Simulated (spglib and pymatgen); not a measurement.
Total pair distribution g(r) of the ideal crystal, all pairs weighted alike, broadened by a Gaussian of σ = 0.08 Å:

| r (Å) | g(r) |
|---|---|
| 2.2 | 0.00 |
| 2.3 | 0.01 |
| 2.4 | 0.31 |
| 2.5 | 2.09 |
| 2.6 | 4.31 |
| 2.7 | 4.28 |
| 2.8 | 2.36 |
| 2.9 | 1.33 |
| 3.0 | 0.96 |
| 3.1 | 1.07 |
| 3.2 | 1.27 |
| 3.3 | 0.89 |
| 3.4 | 1.00 |
| 3.5 | 0.48 |
| 3.6 | 0.18 |
| 3.7 | 0.11 |
| 3.8 | 0.02 |
| 3.9 | 0.03 |
| 4.0 | 0.11 |
| 4.1 | 0.13 |
| 4.2 | 0.45 |
| 4.3 | 1.70 |
| 4.4 | 2.77 |
| 4.5 | 2.12 |
| 4.6 | 1.01 |
| 4.7 | 0.50 |
| 4.8 | 0.85 |
| 4.9 | 1.04 |
| 5.0 | 1.20 |
| 5.1 | 1.65 |
| 5.2 | 1.44 |
| 5.3 | 1.24 |
| 5.4 | 1.20 |
| 5.5 | 1.06 |
| 5.6 | 0.81 |
| 5.7 | 0.50 |
| 5.8 | 0.63 |
| 5.9 | 1.10 |
| 6.0 | 1.02 |

**Question.** Pick the candidate that matches the pair distribution.
A. Ca2AlZn16, R3m, hexagonal axes (No. 160), a = b = 8.9548 Å, c = 13.0801 Å, α = β = 90.00°, γ = 120.00°
B. Ca3AlSb3, Pnma (No. 62), a = 12.9383 Å, b = 4.5134 Å, c = 14.3334 Å, α = β = γ = 90.00°
C. Ca3Al3N5, P-1 (No. 2), a = 5.6276 Å, b = 6.9222 Å, c = 8.2928 Å, α = 108.31°, β = 104.48°, γ = 95.82°
D. Ca3(AlN2)2, C2/c (No. 15), a = 10.5869 Å, b = 8.2366 Å, c = 5.4964 Å, α = γ = 90.00°, β = 92.13°

**Answer.** A, Ca2AlZn16, R3m, hexagonal axes (No. 160), a = b = 8.9548 Å, c = 13.0801 Å, α = β = 90.00°, γ = 120.00°

Other candidates: Ca3Al3N5, DFT-relaxed, Materials Project mp-1029921; Ca3AlSb3, DFT-relaxed, Materials Project mp-18300; Ca3(AlN2)2, DFT-relaxed, Materials Project mp-570258.

The structure is the DFT-relaxed one (GGA, GGA+U or r2SCAN) of Materials Project entry mp-1227383. By spglib and pymatgen, symprec 0.01 Å.
